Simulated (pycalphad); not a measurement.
An equivalent pycalphad script:

```python
from pycalphad import Database, equilibrium, calculate, variables as v
import numpy as np
db = Database('COST507.tdb')
comps = ['TI', 'AL', 'VA']
phases = ['AL11TI5', 'AL2TI', 'AL3M_D022', 'ALM_D019', 'ALTI', 'BCC_A2', 'FCC_A1', 'HCP_A3', 'LIQUID']
eq = equilibrium(db, comps, phases, {v.X('AL'): 0.0028, v.T: np.arange(2100, 499, -40), v.P: 101325, v.N: 1}, output=['HM', 'SM'])
```

All values are pycalphad results on the COST 507 light-alloy database (1999) (1 atm), not direct measurements. The data set is of 1999 and partly superseded. Phase fractions are per mole of atoms. Kinetics are ignored, which matters at the lower temperatures.

Results at three of the temperatures:

```
T = 1740.00 K, P = 101325 Pa, N = 1 mol of atoms
G = -102823 J/mol, H = 48222 J/mol, S = 86.81 J/(mol K)  (SER reference)
chemical potentials (J/mol): Ti -102483, Al -224084
phase             fraction      x(Ti)      x(Al)
BCC_A2              1.0000     0.9972     0.0028
```

```
T = 1180.00 K, P = 101325 Pa, N = 1 mol of atoms
G = -57516 J/mol, H = 30459 J/mol, S = 74.56 J/(mol K)  (SER reference)
chemical potentials (J/mol): Ti -57189, Al -174193
phase             fraction      x(Ti)      x(Al)
BCC_A2              1.0000     0.9972     0.0028
```

```
T = 980.00 K, P = 101325 Pa, N = 1 mol of atoms
G = -43840 J/mol, H = 19680 J/mol, S = 64.82 J/(mol K)  (SER reference)
chemical potentials (J/mol): Ti -43504, Al -163327
phase             fraction      x(Ti)      x(Al)
HCP_A3              1.0000     0.9972     0.0028
```

Changes of the phase set, refined by bisection:

```
T (K)      phases above     phases below
------  ---------------  ---------------
1942.0           LIQUID  BCC_A2 + LIQUID
1941.8  BCC_A2 + LIQUID           BCC_A2
1159.5           BCC_A2  BCC_A2 + HCP_A3
1157.8  BCC_A2 + HCP_A3           HCP_A3
```

BCC_A2 is bcc; HCP_A3 is hcp.
